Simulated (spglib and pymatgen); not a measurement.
**TmAl3 in Pm-3m**

Space group Pm-3m (No. 221); a = 4.1920 Å, b = 4.1920 Å, c = 4.1920 Å, α = 90.00°, β = 90.00°, γ = 90.00°

```json
[
 {"atom": "Tm", "site": "1a", "symmetry": "m-3m", "x": "0.0000", "y": "0.0000", "z": "0.0000"},
 {"atom": "Al", "site": "3c", "symmetry": "4/mm.m", "x": "0.0000", "y": "0.5000", "z": "0.5000"}
]
```

Question: Describe the stacking of atomic layers parallel to (110) and the surface mesh of an ideal cut.

Answer: Surface mesh 4.192 Å × 5.928 Å, angle 90.0°, area 24.85 Å². The stacking repeats (up to a lateral shift) every 2.964 Å. Layers (atoms within 0.1 Å grouped), per mesh:

| layer | height (Å) | atoms | gap to next (Å) |
|---|---|---|---|
| 1 | 0.00 | Al2 | 1.48 |
| 2 | 1.48 | Al Tm | 1.48 |

Structure: Materials Project mp-768, relaxed with DFT. Analysis: spglib and pymatgen, 0.01 Å.
